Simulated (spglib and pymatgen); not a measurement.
Space group C2/m (No. 12); a = 15.513 Å, b = 3.914 Å, c = 10.262 Å, α = 90.00°, β = 118.51°, γ = 90.00°

```csv
atom,site,symmetry,x,y,z
Gd,4i,m,0.3619,0.0000,0.2086
Gd,4i,m,0.0931,0.0000,0.4533
Cl,4i,m,0.0461,0.5000,0.2366
Cl,4i,m,0.1590,0.0000,0.0061
Cl,4i,m,0.2672,0.0000,0.3795
```

List the strongest reflections for Cu Kα radiation (λ = 1.54184 Å).

Simulated powder pattern, Cu Kα, λ = 1.54184 Å (kinematic, ideal powder, no thermal factors, no anomalous dispersion; the 30 strongest lines at most, above 1 %, up to 2θ = 90°):

```json
[
 {"2θ (°)": "9.81", "d (Å)": "9.018", "I/Imax (%)": "53", "hkl": "(001)"},
 {"2θ (°)": "11.97", "d (Å)": "7.394", "I/Imax (%)": "76", "hkl": "(-2 0 1)"},
 {"2θ (°)": "17.66", "d (Å)": "5.022", "I/Imax (%)": "24", "hkl": "(-2 0 2)"},
 {"2θ (°)": "23.08", "d (Å)": "3.854", "I/Imax (%)": "18", "hkl": "(-4 0 1)"},
 {"2θ (°)": "26.07", "d (Å)": "3.418", "I/Imax (%)": "11", "hkl": "(-2 0 3)"},
 {"2θ (°)": "26.15", "d (Å)": "3.408", "I/Imax (%)": "35", "hkl": "(400)"},
 {"2θ (°)": "26.85", "d (Å)": "3.320", "I/Imax (%)": "100", "hkl": "(111)"},
 {"2θ (°)": "28.47", "d (Å)": "3.135", "I/Imax (%)": "15", "hkl": "(202)"},
 {"2θ (°)": "28.73", "d (Å)": "3.107", "I/Imax (%)": "19", "hkl": "(-4 0 3)"},
 {"2θ (°)": "28.84", "d (Å)": "3.096", "I/Imax (%)": "52", "hkl": "(-1 1 2)"},
 {"2θ (°)": "29.72", "d (Å)": "3.006", "I/Imax (%)": "12", "hkl": "(003)"},
 {"2θ (°)": "30.49", "d (Å)": "2.932", "I/Imax (%)": "25", "hkl": "(-3 1 2)"},
 {"2θ (°)": "32.96", "d (Å)": "2.718", "I/Imax (%)": "54", "hkl": "(112)"},
 {"2θ (°)": "35.76", "d (Å)": "2.511", "I/Imax (%)": "30", "hkl": "(-4 0 4)"},
 {"2θ (°)": "35.86", "d (Å)": "2.504", "I/Imax (%)": "35", "hkl": "(-6 0 1)"},
 {"2θ (°)": "37.22", "d (Å)": "2.416", "I/Imax (%)": "45", "hkl": "(-5 1 2)"},
 {"2θ (°)": "38.05", "d (Å)": "2.365", "I/Imax (%)": "17", "hkl": "(203)"},
 {"2θ (°)": "39.70", "d (Å)": "2.270", "I/Imax (%)": "25", "hkl": "(-5 1 3)"},
 {"2θ (°)": "42.12", "d (Å)": "2.145", "I/Imax (%)": "16", "hkl": "(-3 1 4)"},
 {"2θ (°)": "44.02", "d (Å)": "2.057", "I/Imax (%)": "12", "hkl": "(-1 1 4)"},
 {"2θ (°)": "45.43", "d (Å)": "1.996", "I/Imax (%)": "32", "hkl": "(511)"},
 {"2θ (°)": "46.40", "d (Å)": "1.957", "I/Imax (%)": "24", "hkl": "(020)"},
 {"2θ (°)": "50.37", "d (Å)": "1.812", "I/Imax (%)": "16", "hkl": "(-3 1 5)"},
 {"2θ (°)": "54.04", "d (Å)": "1.697", "I/Imax (%)": "9.9", "hkl": "(420)"},
 {"2θ (°)": "55.49", "d (Å)": "1.656", "I/Imax (%)": "9.0", "hkl": "(-7 1 5)"},
 {"2θ (°)": "56.02", "d (Å)": "1.642", "I/Imax (%)": "8.7", "hkl": "(-2 0 6)"},
 {"2θ (°)": "58.54", "d (Å)": "1.577", "I/Imax (%)": "11", "hkl": "(-9 1 3)"},
 {"2θ (°)": "59.93", "d (Å)": "1.544", "I/Imax (%)": "13", "hkl": "(-4 2 4)"},
 {"2θ (°)": "59.99", "d (Å)": "1.542", "I/Imax (%)": "15", "hkl": "(-6 2 1)"},
 {"2θ (°)": "85.36", "d (Å)": "1.137", "I/Imax (%)": "10", "hkl": "(531)+(-8 2 7)"}
]
```

Structure: Materials Project mp-1078829, relaxed with DFT. Analysis: spglib and pymatgen, 0.01 Å.
